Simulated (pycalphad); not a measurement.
Computed with pycalphad from the COST 507 light-alloy database (1999), at 1 atm. The data set is of 1999 and partly superseded.

Molar enthalpy of Sn-13.79Zn (wt.%) in equilibrium (SER reference):

| T (°C) | H (kJ/mol) | phases |
|---|---|---|
| 627 | 25.89 | liquid |
| 597 | 25.06 | liquid |
| 567 | 24.24 | liquid |
| 537 | 23.41 | liquid |
| 507 | 22.58 | liquid |
| 477 | 21.75 | liquid |
| 447 | 20.92 | liquid |
| 417 | 20.10 | liquid |
| 387 | 19.27 | liquid |
| 357 | 18.45 | liquid |
| 327 | 17.63 | liquid |
| 297 | 16.81 | liquid |
| 267 | 15.98 | liquid |
| 257 | 15.71 | liquid |
| 247 | 15.43 | liquid |
| 237 | 14.79 | liquid + hcp (Zn) |
| 207 | 12.88 | liquid + hcp (Zn) |
| 197 | 4.86 | bct (Sn) + hcp (Zn) |
| 187 | 4.56 | bct (Sn) + hcp (Zn) |
| 177 | 4.27 | bct (Sn) + hcp (Zn) |
| 147 | 3.39 | bct (Sn) + hcp (Zn) |
| 117 | 2.54 | bct (Sn) + hcp (Zn) |
| 87 | 1.70 | bct (Sn) + hcp (Zn) |
| 57 | 0.87 | bct (Sn) + hcp (Zn) |
| 27 | 0.06 | bct (Sn) + hcp (Zn) |

Cooling from 247 °C to 197 °C, across the freezing range, releases 10.6 kJ/mol, or 99.1 J/g. The slope is 28 J/(mol K) in the liquid and 30 J/(mol K) just below the solidus, where it includes any heat of precipitation. Liquidus 245 °C, solidus 199 °C. Changes were sought between steps of 10 K, so a narrower field can be missed.
